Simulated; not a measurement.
H4Si2, SMILES `[SiH][SiH3]` (charge 0, multiplicity 1).

Z-matrix (Å, degrees):
```
Si
H 1 1.4849
H 1 1.4884 2 107.89
H 1 1.4903 2 107.70 3 -116.31
Si 1 2.3973 2 114.31 4 -120.03
H 5 1.5242 1 88.32 2 -177.46
```
Charge 0, multiplicity 1.

Frozen-core energies in 6-31g from the program at a geometry from B3LYP-D3(BJ)/def2-TZVP; the HF reference has <S^2> = 0.00 (restricted, and unstable towards unrestricted orbitals) and the T1 diagnostic is 0.012.

| level | energy (Ha) |
|---|---|
| HF | -580.00996 |
| MP2 | -580.10636 |
| CCSD | -580.14223 |
| CCSD(T) | -580.14430 |

Task: Estimate the energies of CCSDT, CCSDT(Q) and CCSDTQ, and give each level's difference from CCSDTQ.

Result: 
```csv
level,energy (Ha),difference from CCSDTQ (mHa)
MP2,-580.10636,38.74
CCSD,-580.14223,2.86
CCSD(T),-580.14430,0.79
CCSDT,-580.14493,0.16
CCSDT(Q),-580.14506,0.04
CCSDTQ,-580.14509,0.00
```
